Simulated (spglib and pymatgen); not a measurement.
SnO: a form to analyse

Space group Pmn2₁ (No. 31); a = 3.355 Å, b = 5.674 Å, c = 4.222 Å, α = 90.00°, β = 90.00°, γ = 90.00°

```tsv
atom	site	symmetry	x	y	z
Sn	2a	m..	0.0000	0.2319	0.5131
O	2a	m..	0.5000	0.1088	0.2369
```

Q: Which lines does a powder of this crystal give with neutron radiation (λ = 1.5401 Å)?

A: Simulated powder pattern, neutron, λ = 1.5401 Å (kinematic, ideal powder, no thermal factors, coherent scattering alone; the 30 strongest lines at most, above 1 %, up to 2θ = 90°):

```tsv
2θ (°)	I/Imax (%)	hkl
15.60	72	(010)
26.28	85	(011)
31.50	16	(020)
34.10	99	(101)
37.70	43	(111)
38.18	30	(021)
41.64	15	(120)
45.81	10	(012)
47.10	47	(121)
52.99	38	(031)
53.72	100	(112)
54.09	27	(022)
54.65	37	(200)
55.73	61	(130)
57.20	13	(210)
60.23	12	(131)
61.24	43	(122)
61.63	38	(211)
64.46	9.6	(220)
68.61	23	(221)
68.63	27	(013)
72.79	13	(103)
74.00	9.8	(212)
74.99	12	(113)
75.29	14	(023)
76.19	32	(141)
79.60	43	(231)
80.50	31	(222)
81.46	27	(123)
81.69	35	(042)
```

Coordinates from mp-545552 of the Materials Project (computed, not measured). (spglib and pymatgen; tolerance 0.01 Å.)
